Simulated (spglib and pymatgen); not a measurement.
# SrCoAsHO5: a form to analyse

Here is the system:

```
CELL_PARAMETERS angstrom
      6.13424     0.00000     0.00000
      0.00000     7.74393     0.00000
      0.00000     0.00000     9.32003
ATOMIC_POSITIONS crystal
  Sr 0.02640 0.36550 0.83360
  Sr 0.47360 0.63450 0.33360
  Sr 0.52640 0.13450 0.16640
  Sr 0.97360 0.86550 0.66640
  Co 0.25710 0.75840 0.99370
  Co 0.24290 0.24160 0.49370
  Co 0.75710 0.74160 0.00630
  Co 0.74290 0.25840 0.50630
  H  0.98990 0.00120 0.98480
  H  0.51010 0.99880 0.48480
  H  0.48990 0.49880 0.01520
  H  0.01010 0.50120 0.51520
  As 0.98670 0.38260 0.18620
  As 0.51330 0.61740 0.68620
  As 0.48670 0.11740 0.81380
  As 0.01330 0.88260 0.31380
  O  0.00770 0.55950 0.07010
  O  0.49230 0.44050 0.57010
  O  0.50770 0.94050 0.92990
  O  0.99230 0.05950 0.42990
  O  0.93450 0.21220 0.07250
  O  0.56550 0.78780 0.57250
  O  0.43450 0.28780 0.92750
  O  0.06550 0.71220 0.42750
  O  0.26920 0.64000 0.77820
  O  0.23080 0.36000 0.27820
  O  0.76920 0.86000 0.22180
  O  0.73080 0.14000 0.72180
  O  0.74040 0.60720 0.79650
  O  0.75960 0.39280 0.29650
  O  0.24040 0.89280 0.20350
  O  0.25960 0.10720 0.70350
  O  0.99690 0.89100 0.93260
  O  0.50310 0.10900 0.43260
  O  0.49690 0.60900 0.06740
  O  0.00310 0.39100 0.56740
```

Question: Find the space group, the conventional cell and the occupied Wyckoff positions.

Answer: Orthorhombic, point group 222, Pearson symbol oP36; the primitive cell holds 36 atoms. Sites, in one of the equivalent choices of origin:

Space group P2₁2₁2₁ (No. 19); a = 6.134 Å, b = 7.744 Å, c = 9.320 Å, α = β = γ = 90.00°

```
atom  site  symmetry       x       y       z
----  ----  --------  ------  ------  ------
Sr      4a         1  0.5264  0.1345  0.1664
Co      4a         1  0.2429  0.2416  0.4937
H       4a         1  0.4899  0.4988  0.0152
As      4a         1  0.0133  0.8826  0.3138
O       4a         1  0.0077  0.5595  0.0701
O       4a         1  0.0655  0.7122  0.4275
O       4a         1  0.2308  0.3600  0.2782
O       4a         1  0.2596  0.1072  0.7035
O       4a         1  0.0031  0.3910  0.5674
```

Coordinates from mp-1194871 of the Materials Project (computed, not measured). Analysis: spglib and pymatgen, 0.01 Å.
